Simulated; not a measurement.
A run for the program: R-wB97X-V/def2-TZVPPD on F2H4Sb2 (a complex), monomers drawn apart or pushed together. Elements past Kr take the def2 small-core potentials; no spin–orbit coupling. Files ending in .json are basis or fitting sets from the Basis Set Exchange.

Input for the program:
```yaml
crystal:
  periodic: [false, false, false]
  atoms:
    - {symbol: F, position_ang: [1.00386528, -0.02922006, 0.91280718]}
    - {symbol: Sb, position_ang: [-0.70696686, -0.00928003, -0.04773142]}
    - {symbol: H, position_ang: [-1.14835051, -1.59500467, 0.44086700]}
    - {symbol: H, position_ang: [0.03980739, -0.65677668, -1.46812291]}
    - {symbol: F, position_ang: [-0.89474611, 0.10597288, 3.25384887]}
    - {symbol: Sb, position_ang: [0.78158229, -0.25862981, 4.20620053]}
    - {symbol: H, position_ang: [0.90161121, -1.87590991, 3.64220073]}
    - {symbol: H, position_ang: [-0.08558143, -0.81047625, 5.59830540]}
basis:
  gaussian:
    orbitals: def2-TZVPPD.json
hamiltonian:
  xc: {name: wB97X-V}
scf: {lower_state_search: off}
```

What total energy does the run end on?

-682.6009 hartree.

How many basis functions does it have, and what does it roughly cost on one machine?

260 functions; roughly 15 core-seconds.
